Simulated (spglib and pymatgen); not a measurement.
```cif
data_Ge2Ni4
_chemical_formula_sum 'Ni4 Ge2'
_space_group_name_H-M_alt 'P63/mmc'
_space_group_IT_number 194
_space_group_name_Hall '-P 6c 2c'
_cell_length_a 3.97981
_cell_length_b 3.97981
_cell_length_c 5.02388
_cell_angle_alpha 90.000
_cell_angle_beta 90.000
_cell_angle_gamma 120.000
loop_
_atom_site_label
_atom_site_type_symbol
_atom_site_symmetry_multiplicity
_atom_site_Wyckoff_symbol
_atom_site_fract_x
_atom_site_fract_y
_atom_site_fract_z
_atom_site_occupancy
Ni1 Ni 2 d 0.66667 0.33333 0.25000 1
Ni2 Ni 2 a 0.00000 0.00000 0.00000 1
Ge1 Ge 2 c 0.33333 0.66667 0.25000 1
```

**Question.** Decompose the zone-centre vibrations into irreducible representations and say which are IR or Raman active.

**Answer.** Point group 6/mmm, 6 atoms in the primitive cell, 18 modes. Γ = 2B1g + 2E2g + 3A2u + B2u + 3E1u + E2u. Acoustic: A2u + E1u. IR active: 2A2u + 2E1u. Raman active: 2E2g. Silent: 2B1g + B2u + E2u. (Labels as in phonopy's character tables, standard setting.)

The structure is the DFT-relaxed one (GGA, GGA+U or r2SCAN) of Materials Project entry mp-1594. Worked out with spglib and pymatgen to 0.01 Å.
